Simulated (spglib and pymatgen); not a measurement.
Nd(Ni2Sn)2: a form to analyse

```yaml
crystal:
  lattice:
    - [-3.87330, 3.87330, 3.98697]
    - [3.87330, -3.87330, 3.98697]
    - [3.87330, 3.87330, -3.98697]
  atoms:
    - { symbol: Nd, position: [0.25000, 0.25000, 0.00000] }
    - { symbol: Nd, position: [0.75000, 0.75000, 0.00000] }
    - { symbol: Ni, position: [0.30400, 0.80400, 0.77778] }
    - { symbol: Ni, position: [0.69600, 0.19600, 0.22222] }
    - { symbol: Ni, position: [0.80400, 0.02622, 0.50000] }
    - { symbol: Ni, position: [0.19600, 0.97378, 0.50000] }
    - { symbol: Ni, position: [0.02622, 0.52622, 0.22222] }
    - { symbol: Ni, position: [0.97378, 0.47378, 0.77778] }
    - { symbol: Ni, position: [0.52622, 0.30400, 0.50000] }
    - { symbol: Ni, position: [0.47378, 0.69600, 0.50000] }
    - { symbol: Sn, position: [0.34148, 0.84148, 0.18296] }
    - { symbol: Sn, position: [0.65852, 0.15852, 0.81704] }
    - { symbol: Sn, position: [0.84148, 0.65852, 0.50000] }
    - { symbol: Sn, position: [0.15852, 0.34148, 0.50000] }
```

### Question
Compute the reciprocal basis b1, b2, b3 (a_i·b_j = 2π δ_ij).

### Answer
rows in 1/Å:
```
0.0000  0.8111  0.7880
0.8111  0.0000  0.7880
0.8111  0.8111  0.0000
```

Zone volume 1.037 Å⁻³.

### Question
Reduce the Γ-centred 8×8×8 Monkhorst–Pack mesh by symmetry and time reversal: how many points are left?

### Answer
59 of 512.

The structure is the DFT-relaxed one (GGA, GGA+U or r2SCAN) of Materials Project entry mp-1104209. (spglib and pymatgen; tolerance 0.01 Å.)
